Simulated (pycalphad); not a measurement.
Source of the numbers: pycalphad with the COST 507 light-alloy database (1999); pressure 1 atm. No gas phase is included, though pure Mg would boil below 1650 K. These are 1990s assessments: newer ones move some temperatures and phases. The system is extrapolated from its subsystems; higher-order compounds may be missing. Kinetics are ignored, which matters at the lower temperatures.

Problem. How does the equilibrium phase assembly of Cr-75.73Al-2.92Mg (wt.%) change on cooling from 1650 K to 350 K?

Solution. 
| T (K) | phases above | phases below |
|---|---|---|
| 1304.5 | liquid | AL9CR4_L + liquid |
| 1281.3 | AL9CR4_L + liquid | AL4CR + AL9CR4_L + liquid |
| 1279.4 | AL4CR + AL9CR4_L + liquid | AL4CR + liquid |
| 1158.1 | AL4CR + liquid | AL11CR2 + AL4CR + liquid |
| 1083.8 | AL11CR2 + AL4CR + liquid | AL11CR2 + liquid |
| 894.9 | AL11CR2 + liquid | AL11CR2 + AL13CR2 + liquid |
| 744.4 | AL11CR2 + AL13CR2 + liquid | AL11CR2 + fcc + liquid |
| 723.6 | AL11CR2 + fcc + liquid | AL11CR2 + ALMG_BETA + fcc |
| 683.6 | AL11CR2 + ALMG_BETA + fcc | AL11CR2 + AL13CR2 + ALMG_BETA |
Changes were sought between steps of 50 K, so a narrower field can be missed.

Database names, with the compositions (at.%) that they take in these runs: AL9CR4_L: Al 69 Cr 31; AL4CR: Al 80 Cr 20; AL11CR2: Al 85 Cr 15; AL13CR2: Al 87 Cr 13; ALMG_BETA: Al 61 Mg 39.
